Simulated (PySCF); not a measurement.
Gas-phase reaction: SnH2F2 + 2 H + SnH2 → 2 SnH3F

Energies from PySCF (xtb for GFN2), thermal terms from the rigid-rotor harmonic-oscillator model, ideal gas at 1 bar. † marks an energy on the PBE0/def2-TZVP geometry and frequencies; other levels use their own. CCSD(T) freezes the core. Open shells (unrestricted): H (multiplicity 2); the rest are closed-shell singlets. GFN2 has no spin-polarisation term. Sn: scalar-relativistic def2 core potential, no spin-orbit coupling. SnH2F2, SnH2, SnH3F: computed as isolated molecules; such fragments, hydroxides, amides, oligomers or adducts are transient or little studied in the gas. CCSD(T) isn't extrapolated to the basis-set limit.

```csv
level,"ΔH°(298 K), kJ"
BLYP/def2-TZVP†,(withheld)
CCSD(T)/def2-SVP†,(withheld)
GFN2-xTB,-491
M06-2X/def2-TZVP†,-504
PBE/def2-SVP,-481
r2SCAN/def2-TZVP†,(withheld)
LDA/def2-TZVP†,-559
```

Problem. Complete the blanks.

Solution. 
- BLYP/def2-TZVP†, ΔH°(298 K), kJ: -481
- CCSD(T)/def2-SVP†, ΔH°(298 K), kJ: -490
- r2SCAN/def2-TZVP†, ΔH°(298 K), kJ: -510
